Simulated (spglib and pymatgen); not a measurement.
**Hf4NbGe4 structure problem**

```cif
data_Ge16Hf16Nb4
_chemical_formula_sum 'Hf16 Nb4 Ge16'
_space_group_name_H-M_alt 'Pnma'
_space_group_IT_number 62
_space_group_name_Hall '-P 2ac 2n'
_cell_length_a 6.90294
_cell_length_b 13.41021
_cell_length_c 7.02500
_cell_angle_alpha 90.000
_cell_angle_beta 90.000
_cell_angle_gamma 90.000
loop_
_atom_site_label
_atom_site_type_symbol
_atom_site_symmetry_multiplicity
_atom_site_Wyckoff_symbol
_atom_site_fract_x
_atom_site_fract_y
_atom_site_fract_z
_atom_site_occupancy
Hf1 Hf 8 d 0.15196 0.62449 0.17039 1
Hf2 Hf 8 d 0.01316 0.09544 0.32272 1
Nb1 Nb 4 c 0.17495 0.25000 0.99751 1
Ge1 Ge 8 d 0.19089 0.03933 0.96734 1
Ge2 Ge 4 c 0.31405 0.25000 0.35265 1
Ge3 Ge 4 c 0.04704 0.25000 0.60899 1
```

Q: List the strongest reflections for Cu Kα radiation (λ = 1.54184 Å).

A: Simulated powder pattern, Cu Kα, λ = 1.54184 Å (kinematic, ideal powder, no thermal factors, no anomalous dispersion; the 30 strongest lines at most, above 1 %, up to 2θ = 90°):

```
2θ (°)  d (Å)  I/Imax (%)    hkl
------  -----  ----------  -----
26.59   3.353          16  (040)
28.82   3.098          21  (201)
29.30   3.049          21  (112)
29.60   3.018          18  (211)
34.99   2.564         100  (132)
35.25   2.546          86  (231)
35.84   2.506          11  (051)
36.50   2.462          14  (202)
37.07   2.425          44  (042)
37.13   2.421          17  (212)
37.40   2.405         9.8  (240)
38.21   2.355          19  (151)
39.38   2.288          26  (142)
39.61   2.275          48  (241)
40.35   2.235          20  (060)
41.26   2.188          41  (113)
41.29   2.187          47  (301)
42.69   2.118          18  (250)
54.33   1.688          12  (114)
54.76   1.676         8.9  (080)
55.24   1.663          11  (411)
56.03   1.641          17  (303)
57.98   1.591          18  (134)
58.65   1.574          11  (163)
58.85   1.569          21  (431)
63.07   1.474          31  (343)
63.86   1.458         7.9  (091)
74.58   1.272          10  (174)
75.35   1.261         7.9  (471)
79.96   1.200         9.1  (542)
```

Coordinates from mp-571038 of the Materials Project (computed, not measured). By spglib and pymatgen, symprec 0.01 Å.
